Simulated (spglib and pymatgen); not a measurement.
# Li₂ZnCl₄: one structure

Space group Fd-3m, origin choice 1 (No. 227); a = b = c = 10.285 Å, α = β = γ = 90.00°

```tsv
atom	site	symmetry	x	y	z
Li	16c	.-3m	0.1250	0.1250	0.1250
Zn	8b	-43m	0.5000	0.5000	0.5000
Cl	32e	.3m	0.3717	0.3717	0.3717
```

Q: Which lines does a powder of this crystal give with Cu Kα radiation (λ = 1.54184 Å)?

A: Simulated powder pattern, Cu Kα, λ = 1.54184 Å (kinematic, ideal powder, no thermal factors, no anomalous dispersion; the 30 strongest lines at most, above 1 %, up to 2θ = 90°):

```csv
2θ (°),I/Imax (%),hkl
14.92,47,(111)
24.48,71,(220)
28.79,54,(311)
30.10,100,(222)
34.89,18,(400)
38.14,24,(331)
43.09,31,(422)
45.84,25,(511)+(333)
50.18,87,(440)
52.65,11,(531)
56.60,13,(620)
58.88,6.8,(533)
59.63,32,(622)
62.57,3.0,(444)
64.73,6.1,(711)+(551)
68.24,15,(642)
70.30,10,(553)+(731)
73.69,13,(800)
75.69,4.1,(733)
78.99,7.1,(822)+(660)
80.95,6.7,(751)+(555)
81.61,13,(662)
84.20,4.1,(840)
86.14,4.6,(753)+(911)
89.36,3.2,(664)
```

The structure is the DFT-relaxed one (GGA, GGA+U or r2SCAN) of Materials Project entry mp-22961. Analysis: spglib and pymatgen, 0.01 Å.
